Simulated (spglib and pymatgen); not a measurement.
This cell was written in a non-standard basis with a shifted origin.

```
NdAlO3
1.0
   -2.08129     4.87761    -0.54510
   -4.76028    -2.12777    -0.86384
    2.74645    -1.25025     4.39475
Al Nd O
2 2 6
Direct
  0.92732   0.74900   0.46523
  0.42732   0.24900   0.46523
  0.17732   0.49900   0.96523
  0.67732   0.99900   0.96523
  0.62824   0.49900   0.41615
  0.72640   0.49900   0.96523
  0.17732   0.49900   0.51431
  0.67732   0.99900   0.41615
  0.22640   0.99900   0.51431
  0.12824   0.99900   0.96523
```

**Question.** What is the symmetry of this crystal? Give space group, standard cell and sites.

**Answer.** Trigonal, point group -3m, Pearson symbol hR10; the primitive cell holds 10 atoms. Sites, in one of the equivalent choices of origin:

Space group R-3c, hexagonal axes (No. 167); a = b = 5.331 Å, c = 12.890 Å, α = β = 90.00°, γ = 120.00°

| atom | site | symmetry | x | y | z |
|---|---|---|---|---|---|
| Nd | 6a | 32 | 0.0000 | 0.0000 | 0.2500 |
| Al | 6b | -3. | 0.0000 | 0.0000 | 0.0000 |
| O | 18e | .2 | 0.5491 | 0.5491 | 0.2500 |

Coordinates from mp-5899 of the Materials Project (computed, not measured). (spglib and pymatgen; tolerance 0.01 Å.)
